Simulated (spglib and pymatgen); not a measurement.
```cif
data_Hf48N8Zn48
_chemical_formula_sum 'Hf48 Zn48 N8'
_space_group_name_H-M_alt 'Fd-3m :1'
_space_group_IT_number 227
_space_group_name_Hall 'F 4d 2 3 -1d'
_cell_length_a 11.89080
_cell_length_b 11.89080
_cell_length_c 11.89080
_cell_angle_alpha 90.000
_cell_angle_beta 90.000
_cell_angle_gamma 90.000
loop_
_atom_site_label
_atom_site_type_symbol
_atom_site_symmetry_multiplicity
_atom_site_Wyckoff_symbol
_atom_site_fract_x
_atom_site_fract_y
_atom_site_fract_z
_atom_site_occupancy
Hf1 Hf 48 f 0.00000 0.00000 0.19004 1
Zn1 Zn 32 e 0.41826 0.41826 0.41826 1
Zn2 Zn 16 d 0.62500 0.62500 0.62500 1
N1 N 8 a 0.00000 0.00000 0.00000 1
```

**Question.** Which lines does a powder of this crystal give with Cu Kα radiation (λ = 1.54184 Å)?

**Answer.** Simulated powder pattern, Cu Kα, λ = 1.54184 Å (kinematic, ideal powder, no thermal factors, no anomalous dispersion; the 30 strongest lines at most, above 1 %, up to 2θ = 90°):

| 2θ (°) | d (Å) | I/Imax (%) | hkl |
|---|---|---|---|
| 12.90 | 6.865 | 7.7 | (111) |
| 21.13 | 4.204 | 1.8 | (220) |
| 30.06 | 2.973 | 17 | (400) |
| 32.83 | 2.728 | 26 | (331) |
| 37.04 | 2.427 | 49 | (422) |
| 39.37 | 2.288 | 100 | (511)+(333) |
| 43.03 | 2.102 | 23 | (440) |
| 45.78 | 1.982 | 3.6 | (442) |
| 48.41 | 1.880 | 3.2 | (620) |
| 50.94 | 1.793 | 1.7 | (622) |
| 55.16 | 1.665 | 12 | (551)+(711) |
| 59.73 | 1.548 | 7.8 | (731)+(553) |
| 62.49 | 1.486 | 1.3 | (800) |
| 64.10 | 1.453 | 12 | (733) |
| 66.75 | 1.401 | 47 | (822)+(660) |
| 68.32 | 1.373 | 11 | (555)+(751) |
| 72.41 | 1.305 | 2.6 | (753)+(911) |
| 72.91 | 1.297 | 1.4 | (842) |
| 74.92 | 1.268 | 3.2 | (664) |
| 80.34 | 1.195 | 18 | (933)+(755) |
| 82.78 | 1.166 | 7.3 | (10 2 0)+(862) |
| 84.23 | 1.150 | 6.4 | (773)+(951) |
| 84.72 | 1.144 | 1.7 | (10 2 2)+(666) |

Structure: Materials Project mp-1016107, relaxed with DFT. Worked out with spglib and pymatgen to 0.01 Å.
